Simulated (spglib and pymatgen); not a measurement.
```cif
data_Co2Dy4Ga6
_chemical_formula_sum 'Dy4 Ga6 Co2'
_space_group_name_H-M_alt 'Cm'
_space_group_IT_number 8
_space_group_name_Hall 'C -2y'
_cell_length_a 10.29245
_cell_length_b 4.29961
_cell_length_c 7.05534
_cell_angle_alpha 90.000
_cell_angle_beta 132.079
_cell_angle_gamma 90.000
loop_
_atom_site_label
_atom_site_type_symbol
_atom_site_symmetry_multiplicity
_atom_site_Wyckoff_symbol
_atom_site_fract_x
_atom_site_fract_y
_atom_site_fract_z
_atom_site_occupancy
Dy1 Dy 2 a 0.04364 0.50000 0.29720 1
Dy2 Dy 2 a 0.45644 0.00000 0.70706 1
Ga1 Ga 2 a 0.35235 0.50000 0.31776 1
Ga2 Ga 2 a 0.32104 0.50000 0.87262 1
Ga3 Ga 2 a 0.16505 0.00000 0.09770 1
Co1 Co 2 a 0.16147 0.00000 0.70766 1
```

Q: Decompose the zone-centre vibrations into irreducible representations and say which are IR or Raman active.

A: Point group m, 6 atoms in the primitive cell, 18 modes. Γ = 12A' + 6A''. Acoustic: 2A' + A''. IR active: 10A' + 5A''. Raman active: 10A' + 5A''. Silent: none. (Labels as in phonopy's character tables, standard setting.)

Coordinates from mp-1225455 of the Materials Project (computed, not measured). By spglib and pymatgen, symprec 0.01 Å.
